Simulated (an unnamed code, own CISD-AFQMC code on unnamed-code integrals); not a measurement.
HB, SMILES `[BH]` (lower singlet) (charge 0, multiplicity 1). This singlet lies 1.33 eV below the relaxed triplet at the level composite: frozen-core CCSD(T) with HF/cc-pV5Z and the correlation energy extrapolated as X^-3 from cc-pVQZ and cc-pV5Z, plus full CI minus CCSD(T) in cc-pVDZ // B3LYP-D3(BJ)/def2-TZVP (unnamed code).

Z-matrix (Å, degrees):
```
B
H 1 1.2331
```
Charge 0, spin multiplicity 1.

Frozen-core energies in cc-pVDZ from the unnamed code at a geometry from B3LYP-D3(BJ)/def2-TZVP; the HF reference has <S^2> = 0.00 (restricted, and unstable towards unrestricted orbitals) and the T1 diagnostic is 0.013.

| level | energy (Ha) |
|---|---|
| HF | -25.12533 |
| MP2 | -25.18587 |
| CCSD | -25.21330 |
| CCSD(T) | -25.21466 |

### Question
Estimate the energies of CCSDT, CCSDT(Q), phaseless AFQMC, CISD trial (own CISD-AFQMC code on the unnamed code integrals; ±0.10 mHa) and full CI, and give each level's error against full CI.

### Answer

```
level                                                                             energy (Ha)  error against full CI (mHa)
--------------------------------------------------------------------------------  -----------  ---------------------------
MP2                                                                                 -25.18587                        29.27
CCSD                                                                                -25.21330                         1.84
CCSD(T)                                                                             -25.21466                         0.48
CCSDT                                                                               -25.21507                         0.07
CCSDT(Q)                                                                            -25.21512                         0.02
phaseless AFQMC, CISD trial (own CISD-AFQMC code on the unnamed code integrals; ±0.10 mHa)    -25.21497                         0.17
full CI                                                                             -25.21514                         0.00
```
